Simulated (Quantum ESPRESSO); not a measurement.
Worked example: self-consistent single point of CeO2 (I4mm, 3 atoms in the cell) in Quantum ESPRESSO.

Level of theory: PBE, SSSP 1.1.2 efficiency (PBE) pseudopotentials (plane waves; Quantum ESPRESSO 7.5).

```yaml
crystal:
  lattice:
    - [1.90316, -1.90316, 2.69148]
    - [1.90316, 1.90316, 2.69148]
    - [-1.90316, -1.90316, 2.69148]
  atoms:
    - { symbol: Ce, position: [0.01858, 0.99071, 0.99071] }
    - { symbol: O, position: [0.50000, 0.75000, 0.25000] }
    - { symbol: O, position: [0.50000, 0.25000, 0.75000] }
```

Reference input (self-consistent single point, DFT, PBE, plane waves, SSSP 1.1.2 efficiency (PBE) pseudopotentials): ecutwfc = 55 Ry; ecutrho = 440 Ry; occupations = smearing; smearing = fd; degauss = 0.000734986 Ry; potentials = {Ce: Ce.GGA-PBE-paw-v1.0.UPF, O: O.pbe-n-kjpaw_psl.0.1.UPF}; K_POINTS = automatic 4 4 4 0 0 0; conv_thr = 1e-09 Ry. This run's input differs from it in these lines:

```diff
@@ -19,2 +19,3 @@
     degauss = 0.000734986
+    nbnd = 12
 /
```

The program printed (abridged):

```
     Self-consistent Calculation

     iteration #  1     ecut=    55.00 Ry     beta= 0.70

 %%%%%%%%%%%%%%%%%%%%%%%%%%%%%%%%%%%%%%%%%%%%%%%%%%%%%%%%%%%%%%%%%%%%%%%%%%%%%%
     Error in routine efermig (1):
     internal error, cannot bracket Ef
 %%%%%%%%%%%%%%%%%%%%%%%%%%%%%%%%%%%%%%%%%%%%%%%%%%%%%%%%%%%%%%%%%%%%%%%%%%%%%%

     stopping ...
```

The program stopped with an error at about iteration 1. 

The starting cell has typed, rounded lattice constants, without a prior relaxation at this level. Its lattice was rescaled by up to half a per cent. One atom was moved a little off its site on purpose.
